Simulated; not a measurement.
Input and output of a self-consistent single point for a (001) slab of Zr3Ta (parent structure as set up here; 8 atoms in the cell) (unnamed code).

Level of theory: PBE (plane waves, PAW; the unnamed code).

```yaml
crystal:
  lattice:
    - [4.37009, 0.00000, 0.00000]
    - [0.00000, 4.37009, 0.00000]
    - [0.00000, 0.00000, 21.30060]
  atoms:
    - { symbol: Zr, position: [0.50000, 0.50000, 0.67137] }
    - { symbol: Zr, position: [0.00000, 0.50000, 0.32863] }
    - { symbol: Zr, position: [0.50000, 0.00000, 0.32863] }
    - { symbol: Zr, position: [0.00000, 0.00000, 0.44288] }
    - { symbol: Zr, position: [0.50000, 0.00000, 0.55712] }
    - { symbol: Zr, position: [0.00000, 0.50000, 0.55712] }
    - { symbol: Ta, position: [0.00000, 0.00000, 0.67137] }
    - { symbol: Ta, position: [0.50000, 0.50000, 0.44288] }
```

Reference input (self-consistent single point, DFT, PBE, plane waves, default PAW files): kpoints.mp_grid.grid = 5 5 1; hamiltonian.xc = pbe; hamiltonian.pseudopotentials = {kind: paw} (the program's default PAW files); scf.occupations.method = fermi_dirac; scf.occupations.width = 0.1 eV. This run's input differs from it in these lines:

Input for the unnamed code:
```diff
@@ -16,3 +16,3 @@
 kpoints:
-  mp_grid: { grid: [5, 5, 1] }
+  mp_grid: { grid: [6, 6, 1] }
 hamiltonian:
```

The program printed (abridged):

```
SCF iter   1: F=—  HF=-44962.068331 eV  |F-HF|=—  |Δ(HF+E_count)|=         —  Δρ=5.65e-3  dr2=2.24e0  ethr=1.77e-3  ⟨swp⟩=9.9  Hψ=2779  notcnv=0
all-band conjugate gradients solve this SCF's bands
preconditioner: auto → LDOS
SCF iter   2: F=—  HF=-44962.024843 eV  |F-HF|=—  |Δ(HF+E_count)|=   4.35e-2  Δρ=2.34e-3  dr2=1.92e-1  ethr=1.77e-3  ⟨swp⟩=2.1  Hψ=708  notcnv=0  defer=1
   [... lines left out ...]
SCF iter   6: F=—  HF=-44962.023928 eV  |F-HF|=—  |Δ(HF+E_count)|=   1.21e-4  Δρ=2.17e-5  dr2=9.36e-6  ethr=9.21e-8  ⟨swp⟩=2.1  Hψ=760  notcnv=0
SCF iter   7: F=—  HF=-44962.023929 eV  |F-HF|=—  |Δ(HF+E_count)|=   1.04e-6  Δρ=8.08e-6  dr2=9.17e-7  ethr=9.55e-9  ⟨swp⟩=2.1  Hψ=1038  notcnv=0
SCF iter   8: F=—  HF=-44962.023929 eV  |F-HF|=—  |Δ(HF+E_count)|=   1.70e-7  Δρ=3.77e-6  dr2=1.27e-7  ethr=1.02e-10  ⟨swp⟩=18.0  Hψ=2862  notcnv=0
SCF iter   9: F=-44962.023929 eV  HF=-44962.023929 eV  |F-HF|=2.18e-10  |Δ(HF+E_count)|=   2.33e-8  Δρ=8.66e-7  dr2=7.71e-9  ethr=1.02e-10  ⟨swp⟩=5.2  Hψ=2187  notcnv=0
SCF 1 converged in 9 iterations: F = -44962.023929 eV  dr2 = 7.71e-9
Free energy (F): -44962.023929 eV
Internal energy: -44961.579204 eV  (E = F + TS)
E sigma→0 (E₀):  -44961.801567 eV
Entropy (-TS):   -0.444726 eV (-55.591 meV/atom)
Fermi energy:    4.260165 eV
--- Forces (eV/Å), atoms counted from 1 ---
  atom   1  Zr     0.00000000     0.00000000    -0.31416515
  atom   2  Zr     0.00000000     0.00000000     1.14972809
  atom   3  Zr     0.00000000     0.00000000     1.14972809
  atom   4  Zr    -0.00000000     0.00000000    -0.84830940
  atom   5  Zr     0.00000000     0.00000000     0.80703562
  atom   6  Zr     0.00000000     0.00000000     0.80703562
  atom   7  Ta     0.00000000     0.00000000    -1.85152744
  atom   8  Ta     0.00000000     0.00000000    -0.89954533
--- Stress (GPa, compression-positive) ---
       -4.899127       0.000000       0.000000
        0.000000      -4.899127       0.000000
        0.000000       0.000000      -4.808668
  P = ⅓ Tr σ = -4.8690 GPa (-48.690 kbar)
  The stress holds the Pulay correction. Without it, at fixed plane waves, as pw.x and ABINIT print it: P = -4.8788 GPa
```

The run converged in 9 iterations. Against the reference run the free energy stays essentially unchanged (within 1 meV/atom) and the largest force goes from 1.874 to 1.852 eV/Å.

The starting cell was generated: these elements placed on a structure prototype, without a prior relaxation; it need not be a known phase or ordering of this composition. The slab is cut from that crystal, and its faces are unrelaxed. Spin-orbit coupling is off. Spin polarisation is off. The two faces of this cut differ, and no dipole correction was used. Forces in this geometry exceed 1 eV/Å.
